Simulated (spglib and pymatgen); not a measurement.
**CeFeCo: one structure**

Data:

```
CeFeCo
1.0
   -2.45443     2.60144     3.57627
    2.45443    -2.60144     3.57627
    2.45443     2.60144    -3.57627
Ce Fe Co
2 2 2
Direct
  0.12475   0.87475   0.25000
  0.87525   0.12525   0.75000
  0.50000   0.00000   0.00000
  0.50000   0.50000   0.50000
  0.00000   0.50000   0.50000
  0.50000   0.50000   0.00000
```

**Question.** Determine the space group and list the independent atoms.

**Answer.** Orthorhombic, point group mmm, Pearson symbol oI12; the primitive cell holds 6 atoms. Sites, in one of the equivalent choices of origin:

Space group Imma (No. 74); a = 4.9089 Å, b = 5.2029 Å, c = 7.1525 Å, α = β = γ = 90.00°

| atom | site | symmetry | x | y | z |
|---|---|---|---|---|---|
| Ce | 4e | mm2 | 0.0000 | 0.7500 | 0.1252 |
| Fe | 4c | .2/m. | 0.2500 | 0.2500 | 0.2500 |
| Co | 4b | 2/m.. | 0.0000 | 0.0000 | 0.5000 |

Structure: Materials Project mp-1226668, relaxed with DFT. Analysis: spglib and pymatgen, 0.01 Å.
